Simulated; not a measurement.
The gradient vanishes at this geometry of Al(Me)2(NH3) (point group Cs).

```xyz
13

Al     0.5440    -0.0104     0.6726
C      1.3621     1.0718    -0.7793
H      2.2370     0.5964    -1.2346
H      1.6989     2.0411    -0.3972
H      0.6428     1.2837    -1.5820
C     -1.2452     0.5607     1.3215
H     -1.7331    -0.1836     1.9594
H     -1.9264     0.7838     0.4892
H     -1.1676     1.4765     1.9166
N     -0.0293    -1.6849    -0.4462
H     -0.6815    -1.4334    -1.1858
H     -0.4790    -2.3774     0.1437
H      0.7771    -2.1244    -0.8779
```
Charge 0, spin multiplicity 2.

Task: Minimum or saddle, according to PBE0/def2-TZVP, unrestricted as run?

Result: Minimum. Vibrational wavenumbers (cm⁻¹): 92, 111, 115, 138, 146, 176 (the lowest ones). At this point <S²> = 0.75.
